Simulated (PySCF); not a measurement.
Gas-phase reaction: GeO2 + H2 + Si(OH)4 → H3SiGeH3 + 3 O2

Computed with PySCF (xtb for GFN2) and rigid-rotor harmonic-oscillator thermochemistry at 1 bar. † marks an energy on the PBE0/def2-TZVP geometry and frequencies; other levels use their own. MP2 and CCSD(T) freeze the core. 6-31G* has spherical d functions here. Open shells (unrestricted): O2 (multiplicity 3); the rest are closed-shell singlets. GFN2 has no spin-polarisation term. B3LYP is the form with VWN-RPA correlation. Ge: all electrons, no relativistic terms. GeO2: computed as isolated molecules; such fragments, hydroxides, amides, oligomers or adducts are transient or little studied in the gas. MP2 isn't extrapolated to the basis-set limit. CCSD(T) isn't extrapolated to the basis-set limit. Warning, large T1 diagnostic: GeO2 (CCSD(T)/def2-SVP†).

```json
[
 {"level": "B3LYP/def2-TZVP†", "ΔH°(298 K), kJ": "1384"},
 {"level": "CCSD(T)/def2-SVP†", "ΔH°(298 K), kJ": "…"},
 {"level": "GFN2-xTB", "ΔH°(298 K), kJ": "…"},
 {"level": "HF/6-31G*", "ΔH°(298 K), kJ": "1042"},
 {"level": "M06-2X/def2-TZVP†", "ΔH°(298 K), kJ": "…"},
 {"level": "MP2/def2-SVP†", "ΔH°(298 K), kJ": "1385"},
 {"level": "PBE0/def2-TZVP", "ΔH°(298 K), kJ": "1351"}
]
```

### Question
Some entries are withheld; supply them.

### Answer

- CCSD(T)/def2-SVP†, ΔH°(298 K), kJ: 1281
- GFN2-xTB, ΔH°(298 K), kJ: 2191
- M06-2X/def2-TZVP†, ΔH°(298 K), kJ: 1514
